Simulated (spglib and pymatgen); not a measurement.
## SiHg$_{4}$Se$_{6}$: one structure

Space group Cc (No. 9); a = 13.225 Å, b = 7.623 Å, c = 13.184 Å, α = 90.00°, β = 110.06°, γ = 90.00°

```json
[
 {"atom": "Si", "site": "4a", "symmetry": "1", "x": "0.4089", "y": "0.7312", "z": "0.1030"},
 {"atom": "Hg", "site": "4a", "symmetry": "1", "x": "0.4745", "y": "0.1994", "z": "0.1910"},
 {"atom": "Hg", "site": "4a", "symmetry": "1", "x": "0.3466", "y": "0.5510", "z": "0.3452"},
 {"atom": "Hg", "site": "4a", "symmetry": "1", "x": "0.1600", "y": "0.3874", "z": "0.0415"},
 {"atom": "Hg", "site": "4a", "symmetry": "1", "x": "0.1761", "y": "0.0945", "z": "0.3576"},
 {"atom": "Se", "site": "4a", "symmetry": "1", "x": "0.2868", "y": "0.2560", "z": "0.2320"},
 {"atom": "Se", "site": "4a", "symmetry": "1", "x": "0.4817", "y": "0.4896", "z": "0.0533"},
 {"atom": "Se", "site": "4a", "symmetry": "1", "x": "0.2257", "y": "0.7446", "z": "0.0546"},
 {"atom": "Se", "site": "4a", "symmetry": "1", "x": "0.4793", "y": "0.2284", "z": "0.7866"},
 {"atom": "Se", "site": "4a", "symmetry": "1", "x": "0.1660", "y": "0.7427", "z": "0.3522"},
 {"atom": "Se", "site": "4a", "symmetry": "1", "x": "0.4542", "y": "0.0250", "z": "0.5234"}
]
```

List the strongest reflections for Cu Kα radiation (λ = 1.54184 Å).

Simulated powder pattern, Cu Kα, λ = 1.54184 Å (kinematic, ideal powder, no thermal factors, no anomalous dispersion; the 30 strongest lines at most, above 1 %, up to 2θ = 90°):

```
2θ (°)  d (Å)  I/Imax (%)                hkl
------  -----  ----------  -----------------
13.63   6.498          21              (110)
17.93   4.948          27           (-1 1 2)
21.53   4.128          41              (112)
23.31   3.816          28           (-3 1 1)
23.37   3.807          31           (-1 1 3)
23.51   3.784          50              (202)
24.35   3.655         100           (-3 1 2)
24.43   3.643          71              (021)
24.46   3.639          19              (310)
27.36   3.260          48  (-4 0 2)+(-3 1 3)
27.43   3.252          22           (-2 0 4)
27.48   3.246          38              (022)
27.60   3.232          40              (113)
28.65   3.116          60           (-2 2 2)
28.75   3.106          36              (400)
28.84   3.096          28              (004)
29.65   3.013          66     (-1 1 4)+(221)
32.07   2.791          39              (312)
41.03   2.200          23           (-1 3 3)
43.45   2.083          18           (-6 0 4)
43.47   2.082          17           (-5 1 5)
43.57   2.077          45           (-3 3 3)
43.58   2.077          25              (025)
43.70   2.071          16              (331)
43.72   2.070          24              (600)
43.73   2.070          27        (314)+(133)
43.86   2.064          45        (006)+(224)
44.99   2.015          18           (-4 2 5)
48.32   1.884          18     (041)+(-6 2 1)
51.01   1.790          20     (333)+(-1 1 7)
```

Structure: Materials Project mp-18230, relaxed with DFT. (spglib and pymatgen; tolerance 0.01 Å.)
